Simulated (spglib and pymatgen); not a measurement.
## Tb$_{2}$Mg in I4/mmm

Space group I4/mmm (No. 139); a = 3.6837 Å, b = 3.6837 Å, c = 12.9730 Å, α = 90.00°, β = 90.00°, γ = 90.00°

| atom | site | symmetry | x | y | z |
|---|---|---|---|---|---|
| Tb | 4e | 4mm | 0.0000 | 0.0000 | 0.3413 |
| Mg | 2a | 4/mmm | 0.0000 | 0.0000 | 0.0000 |

**Question.** List all atoms of the conventional cell.

**Answer.** 6 atoms, in fractional coordinates:

| atom | x | y | z |
|---|---|---|---|
| Tb | 0.0000 | 0.0000 | 0.3413 |
| Tb | 0.0000 | 0.0000 | 0.6587 |
| Tb | 0.5000 | 0.5000 | 0.1587 |
| Tb | 0.5000 | 0.5000 | 0.8413 |
| Mg | 0.0000 | 0.0000 | 0.0000 |
| Mg | 0.5000 | 0.5000 | 0.5000 |

Structure: Materials Project mp-13498, relaxed with DFT. By spglib and pymatgen, symprec 0.01 Å.
